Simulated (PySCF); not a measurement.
Gas-phase reaction: CO + 3 C3H4 (allene) = C2H4O (ethylene oxide) + 4 C2H2 (acetylene)

Energies from PySCF, thermal terms from the rigid-rotor harmonic-oscillator model, ideal gas at 1 bar. 'Table' is the NASA 1993 thermochemical table (part measured, part estimated). † marks an energy on the PBE0/def2-TZVP geometry and frequencies; other levels use their own. MP2 and CCSD(T) freeze the core. 6-31G* has spherical d functions here. All species are closed-shell singlets. B3LYP is the form with VWN-RPA correlation. MP2 isn't extrapolated to the basis-set limit; its ΔH°(298 K) is 406.9 kJ in def2-SVP and 374.9 kJ in def2-TZVPP. CCSD(T) isn't extrapolated to the basis-set limit; its ΔH°(298 K) is 451.4 kJ in def2-SVP and 415.5 kJ in def2-TZVPP. The harmonic model lacks anharmonicity and excited electronic states, which grow with temperature; levels with a mode under 35 cm⁻¹ are left out. The table's entry may be an old estimate for C2H4O (ethylene oxide) (not checked at source).

| level | ΔH°(298 K), kJ | minus table | ΔG°(1000 K), kJ |
|---|---|---|---|
| table | 397.9 | - | 272.2 |
| B3LYP/def2-TZVP† | 452.9 | 55.0 | 327.7 |
| CCSD(T)/def2-SVP† | 451.4 | 53.5 | 326.3 |
| CCSD(T)/def2-TZVPP† | 415.5 | 17.6 | 290.4 |
| HF/6-31G* | 475.4 | 77.5 | 355.6 |
| MP2/def2-SVP† | 406.9 | 9.0 | 281.8 |
| PBE0/def2-QZVP† | 460.5 | 62.6 | 335.4 |
| PBE0/def2-SVP† | 494.4 | 96.5 | 369.3 |
| r2SCAN/def2-TZVP† | 468.8 | 70.9 | 343.7 |
| ωB97M-V/def2-TZVP† | 443.7 | 45.8 | 318.6 |
| ωB97X-V/def2-TZVP† | 445.1 | 47.2 | 320.0 |
